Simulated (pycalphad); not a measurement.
All values are pycalphad results on the COST 507 light-alloy database (1999) (1 atm), not direct measurements. The data set is of 1999 and partly superseded. Diffusion is slow at the low end, where real alloys seldom reach equilibrium.

Molar enthalpy of Cu-0.46Fe (at.%) in equilibrium (SER reference):

```tsv
T (°C)	H (kJ/mol)	phases
1777	64.58	liquid
1677	61.44	liquid
1577	58.29	liquid
1477	55.15	liquid
1377	52.01	liquid
1277	48.86	liquid
1177	45.72	liquid
1127	44.15	liquid
1077	29.38	fcc
1027	27.89	fcc
977	26.41	fcc
877	23.48	fcc
777	20.58	fcc
677	17.68	fcc + bcc
577	14.71	fcc + bcc
477	11.88	fcc + bcc
377	9.13	fcc + bcc
277	6.45	fcc + bcc
```

Cooling from 1127 °C to 1077 °C, across the freezing range, releases 14.8 kJ/mol, or 233 J/g. The slope is 31 J/(mol K) in the liquid and 30 J/(mol K) just below the solidus, where it includes any heat of precipitation. Liquidus 1087 °C, solidus 1086 °C. Changes were sought between steps of 50 K, so a narrower field can be missed.
